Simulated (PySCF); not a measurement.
Gas-phase reaction: 2 SiCl2 + Cl2 + 2 F ⇌ 2 SiCl3F

Method: PySCF energies (xtb for GFN2) plus ideal-gas RRHO corrections (1 bar). † marks an energy on the PBE0/def2-TZVP geometry and frequencies; other levels use their own. 6-31G* has spherical d functions here. Open shells (unrestricted): F (multiplicity 2); the rest are closed-shell singlets. GFN2 has no spin-polarisation term. Spin-orbit splitting is ignored; it lowers the true energy and changes the entropy of F. B3LYP is the form with VWN-RPA correlation.

| level | ΔH°(298 K), kJ |
|---|---|
| B3LYP/6-31G* | … |
| GFN2-xTB | … |
| M06-2X/def2-TZVP† | -1600 |
| PBE/def2-TZVP† | -1560 |
| r2SCAN/def2-TZVP† | -1632 |

Question: What belongs in the gaps?

Answer: 
- B3LYP/6-31G*, ΔH°(298 K), kJ: -1518
- GFN2-xTB, ΔH°(298 K), kJ: -1317
